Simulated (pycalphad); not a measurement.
## Effect of Cr content in Cu-Mg-Cr-Al

All values are pycalphad results on the COST 507 light-alloy database (1999) (1 atm), not direct measurements. The database dates from 1999; later assessments differ in places, in temperatures and in the compounds included. Not assessed as a whole: an extrapolation from subsystems, which can miss ternary compounds. Phase fractions are per mole of atoms. Kinetics are ignored, which matters at the lower temperatures.

```
alloy                         liquidus (K)  first solid  solidus (K)                                       phases at 425 K
----------------------------  ------------  -----------  -----------  ----------------------------------------------------
Cu-2.4Mg-2.8Cr-76.3Al (at.%)          1194        AL4CR          776  ALCU_THETA 0.48, fcc 0.21, AL13CR2 0.21, SPHASE 0.10
Cu-2.4Mg-4.2Cr-76.3Al (at.%)          1219        AL4CR          776  ALCU_THETA 0.44, AL13CR2 0.31, fcc 0.15, SPHASE 0.10
Cu-2.4Mg-5.6Cr-76.3Al (at.%)          1248     AL9CR4_L          776  AL13CR2 0.42, ALCU_THETA 0.40, SPHASE 0.10, fcc 0.08
```

Database names, with the compositions (at.%) that they take in these runs: AL4CR: Al 80 Cr 20; ALCU_THETA: Al 67 Cu 32; AL13CR2: Al 87 Cr 13; SPHASE: Al 50 Cu 25 Mg 25; AL9CR4_L: Al 69 Cr 31.
